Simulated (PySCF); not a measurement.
Gas-phase reaction: 6 SiH2F + SiH ⇌ i-Si4H10 + 3 SiHF2

Method: PySCF energies plus ideal-gas RRHO corrections (1 bar). † marks an energy on the PBE0/def2-TZVP geometry and frequencies; other levels use their own. CCSD(T) freezes the core. 6-31G* has spherical d functions here. Open shells (unrestricted): SiH2F (multiplicity 2), SiH (multiplicity 2), SiHF2 (multiplicity 2); the rest are closed-shell singlets. Spin-orbit splitting is ignored; it lowers the true energy and changes the entropy of SiH. SiH2F, SiHF2: computed as isolated molecules; such fragments, hydroxides, amides, oligomers or adducts are transient or little studied in the gas. CCSD(T) isn't extrapolated to the basis-set limit.

HF/6-31G* gives ΔH°(298 K) = -690 kJ.

Task: What do ωB97X-V/def2-TZVP†, CCSD(T)/def2-SVP†, LDA/def2-TZVP† give?

Result: ωB97X-V/def2-TZVP†: -923 kJ; CCSD(T)/def2-SVP†: -846 kJ; LDA/def2-TZVP†: -1016 kJ. For scale, ΔH°(298 K) is -690 kJ at this level, -905 kJ at ωB97M-V/def2-TZVP†, and runs from -1016 to -668 kJ over the 17 levels computed († marks an energy on the PBE0/def2-TZVP geometry).
